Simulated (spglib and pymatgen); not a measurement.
Nd2WO6: a form to analyse

```
Nd2WO6
1.0
    5.39616     0.00000     0.00000
    0.00000     9.31676     0.00000
    0.00000     0.00000    10.19966
Nd W O
8 4 24
Direct
  0.47510   0.60410   0.53730
  0.02490   0.39590   0.03730
  0.97510   0.89590   0.46270
  0.52490   0.10410   0.96270
  0.96930   0.78100   0.86910
  0.53070   0.21900   0.36910
  0.46930   0.71900   0.13090
  0.03070   0.28100   0.63090
  0.45790   0.99590   0.64870
  0.04210   0.00410   0.14870
  0.95790   0.50410   0.35130
  0.54210   0.49590   0.85130
  0.24790   0.08970   0.50990
  0.25210   0.91030   0.00990
  0.74790   0.41030   0.49010
  0.75210   0.58970   0.99010
  0.72040   0.11030   0.56470
  0.77960   0.88970   0.06470
  0.22040   0.38970   0.43530
  0.27960   0.61030   0.93530
  0.56740   0.85020   0.52460
  0.93260   0.14980   0.02460
  0.06740   0.64980   0.47540
  0.43260   0.35020   0.97540
  0.18460   0.86320   0.25950
  0.31540   0.13680   0.75950
  0.68460   0.63680   0.74050
  0.81540   0.36320   0.24050
  0.82950   0.04980   0.28610
  0.67050   0.95020   0.78610
  0.32950   0.45020   0.71390
  0.17050   0.54980   0.21390
  0.30760   0.13570   0.17830
  0.19240   0.86430   0.67830
  0.80760   0.36430   0.82170
  0.69240   0.63570   0.32170
```

Problem. Find the space group, the conventional cell and the occupied Wyckoff positions.

Solution. Orthorhombic, point group 222, Pearson symbol oP36; the primitive cell holds 36 atoms. Sites, in one of the equivalent choices of origin:

Space group P2₁2₁2₁ (No. 19); a = 5.396 Å, b = 9.317 Å, c = 10.200 Å, α = 90.00°, β = 90.00°, γ = 90.00°

| atom | site | symmetry | x | y | z |
|---|---|---|---|---|---|
| Nd | 4a | 1 | 0.0249 | 0.3959 | 0.0373 |
| Nd | 4a | 1 | 0.0307 | 0.2810 | 0.6309 |
| W | 4a | 1 | 0.0421 | 0.0041 | 0.1487 |
| O | 4a | 1 | 0.2479 | 0.0897 | 0.5099 |
| O | 4a | 1 | 0.2204 | 0.3897 | 0.4353 |
| O | 4a | 1 | 0.9326 | 0.1498 | 0.0246 |
| O | 4a | 1 | 0.3154 | 0.1368 | 0.7595 |
| O | 4a | 1 | 0.1705 | 0.5498 | 0.2139 |
| O | 4a | 1 | 0.3076 | 0.1357 | 0.1783 |

Structure: Materials Project mp-18057, relaxed with DFT. Worked out with spglib and pymatgen to 0.01 Å.
